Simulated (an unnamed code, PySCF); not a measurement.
CH₈OSi₂, SMILES O[SiH2]C[SiH3].

Geometry: r2SCAN-D4/def2-SVP. One conformer was computed; it need not be the lowest.

Vertical ionisation energy (IE) and electron affinity (EA) in eV. Rows of orbital energies are one-electron estimates. Where ΔSCF, EOM or ADC give a negative EA the extra electron is unbound and the value depends on the basis.

```json
[
 {"level": "−ε(HOMO), −ε(LUMO), ωB97X/def2-TZVP (PySCF)", "IE": "10.79", "EA": "-2.11"},
 {"level": "−ε(HOMO), −ε(LUMO), PBE/def2-TZVP (PySCF)", "IE": "6.98", "EA": "0.76"},
 {"level": "ΔSCF, PBE0/def2-SVPD (unnamed code), final states of multiplicity 2 and 2", "IE": "10.35", "EA": "-1.18"},
 {"level": "ΔSCF, PBE/def2-SVPD (unnamed code), final states of multiplicity 2 and 2", "IE": "9.90", "EA": "-0.98"}
]
```

What vertical singlet–triplet gap does ΔSCF give with PBE0/def2-SVPD (unnamed code) and with PBE/def2-SVPD (unnamed code)? (Estimate from the structure and the level; the computed values follow.)

6.67 and 6.10 eV (triplet above singlet where positive).
